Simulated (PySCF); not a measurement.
Gas-phase reaction: GeH₃F + HF → GeF₂ + 4 H

Energies from PySCF, thermal terms from the rigid-rotor harmonic-oscillator model, ideal gas at 1 bar. † marks an energy on the PBE0/def2-TZVP geometry and frequencies; other levels use their own. MP2 freezes the core. 6-31G* has spherical d functions here. Open shells (unrestricted): H (multiplicity 2); the rest are closed-shell singlets. B3LYP is the form with VWN-RPA correlation. Ge: all electrons, no relativistic terms. MP2 isn't extrapolated to the basis-set limit.

MP2/def2-SVP† gives ΔH°(298 K) = 774 kJ.

### Question
What do HF/def2-TZVP†, B3LYP/6-31G*, HF/6-31G* give?

### Answer
HF/def2-TZVP†: 651 kJ; B3LYP/6-31G*: 782 kJ; HF/6-31G*: 618 kJ. For scale, ΔH°(298 K) is 774 kJ at this level, 823 kJ at ωB97M-V/def2-TZVP†, and runs from 618 to 894 kJ over the 20 levels computed.
